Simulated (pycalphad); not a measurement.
All values are pycalphad results on the COST 507 light-alloy database (1999) (1 atm), not direct measurements. These are 1990s assessments: newer ones move some temperatures and phases. Amounts are mole fractions of atoms. Kinetics are ignored, which matters at the lower temperatures.

### Question
Give the equilibrium state of Al-92.1W (at.%) at 277 °C.

### Answer
BCC_A2, fraction 0.934, with 97.2 W at.%; AL4W, fraction 0.066, with 20.0 W at.%.

### Question
Give the equilibrium state of Al-92.1W (at.%) at 1977 °C.

### Answer
```
T = 2250.00 K, P = 101325 Pa, N = 1 mol of atoms
G = -143798 J/mol, H = 55734 J/mol, S = 88.68 J/(mol K)  (SER reference)
chemical potentials (J/mol): Al -156725, W -142690
phase             fraction      x(Al)       x(W)
BCC_A2              0.9895     0.0722     0.9278
LIQUID              0.0105     0.7183     0.2817
```

Database names, with the compositions (at.%) that they take in these runs: AL4W: Al 80 W 20. BCC_A2 is bcc.
